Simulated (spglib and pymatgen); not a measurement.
Simulated powder pattern, Cu Kα, λ = 1.54184 Å (kinematic, ideal powder, no thermal factors, no anomalous dispersion; the 14 strongest lines at most, above 1 %, up to 2θ = 90°):

| 2θ (°) | I/Imax (%) |
|---|---|
| 14.91 | 26 |
| 17.56 | 75 |
| 23.01 | 65 |
| 23.11 | 48 |
| 28.38 | 100 |
| 29.78 | 85 |
| 34.97 | 35 |
| 35.27 | 25 |
| 35.54 | 18 |
| 39.92 | 26 |
| 49.16 | 18 |
| 49.42 | 27 |
| 49.83 | 18 |
| 51.60 | 22 |

### Question
Which structure gives this pattern?
A) LiY(WO4)2, P2/c (No. 13), a = 5.0995 Å, b = 5.9423 Å, c = 11.0381 Å, α = γ = 90.00°, β = 113.76°
B) YCu(WO4)2, P2/c (No. 13), a = 5.0738 Å, b = 6.0751 Å, c = 11.0353 Å, α = γ = 90.00°, β = 114.22°
C) YTl(WO4)2, C2/c (No. 15), a = 10.9604 Å, b = 10.6717 Å, c = 7.4909 Å, α = γ = 90.00°, β = 130.31°
D) LiCr(WO4)2, C2/c (No. 15), a = 9.3895 Å, b = 11.4982 Å, c = 5.0219 Å, α = γ = 90.00°, β = 90.92°

### Answer
A, LiY(WO4)2, P2/c (No. 13), a = 5.0995 Å, b = 5.9423 Å, c = 11.0381 Å, α = γ = 90.00°, β = 113.76°

Other candidates: YTl(WO4)2, DFT-relaxed, Materials Project mp-1207646; LiCr(WO4)2, DFT-relaxed, Materials Project mp-1191127; YCu(WO4)2, DFT-relaxed, Materials Project mp-17192.

Coordinates from mp-1191085 of the Materials Project (computed, not measured). Analysis: spglib and pymatgen, 0.01 Å.
